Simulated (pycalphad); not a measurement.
An equivalent pycalphad script:

```python
from pycalphad import Database, equilibrium, calculate, variables as v
import numpy as np
db = Database('COST507.tdb')
comps = ['AL', 'LI', 'VA']
phases = ['AL2LI3', 'AL4LI9', 'ALLI', 'BCC_A2', 'FCC_A1', 'LIQUID']
eq = equilibrium(db, comps, phases, {v.X('LI'): 0.1052, v.T: np.arange(1100, 349, -20), v.P: 101325, v.N: 1}, output=['HM', 'SM'])
```

Computed with pycalphad from the COST 507 light-alloy database (1999), at 1 atm. The data set is of 1999 and partly superseded. Amounts are mole fractions of atoms. Kinetics are ignored, which matters at the lower temperatures.

Results at three of the temperatures:

```
T = 880.00 K, P = 101325 Pa, N = 1 mol of atoms
G = -38834 J/mol, H = 14016 J/mol, S = 60.06 J/(mol K)  (SER reference)
chemical potentials (J/mol): Al -35580, Li -66510
phase             fraction      x(Al)      x(Li)
FCC_A1              1.0000     0.8948     0.1052
```

```
T = 640.00 K, P = 101325 Pa, N = 1 mol of atoms
G = -25601 J/mol, H = 5914 J/mol, S = 49.24 J/(mol K)  (SER reference)
chemical potentials (J/mol): Al -22288, Li -53778
phase             fraction      x(Al)      x(Li)
FCC_A1              0.9031     0.9335     0.0665
ALLI                0.0969     0.5339     0.4661
```

```
T = 440.00 K, P = 101325 Pa, N = 1 mol of atoms
G = -16904 J/mol, H = -474 J/mol, S = 37.34 J/(mol K)  (SER reference)
chemical potentials (J/mol): Al -13248, Li -48004
phase             fraction      x(Al)      x(Li)
FCC_A1              0.8051     0.9838     0.0162
ALLI                0.1949     0.5272     0.4728
```

Changes of the phase set, refined by bisection:

| T (K) | phases above | phases below |
|---|---|---|
| 924.6 | LIQUID | FCC_A1 + LIQUID |
| 907.8 | FCC_A1 + LIQUID | FCC_A1 |
| 748.9 | FCC_A1 | ALLI + FCC_A1 |

Database names, with the compositions (at.%) that they take in these runs: ALLI: Al 52-54 Li 46-48. FCC_A1 is fcc.
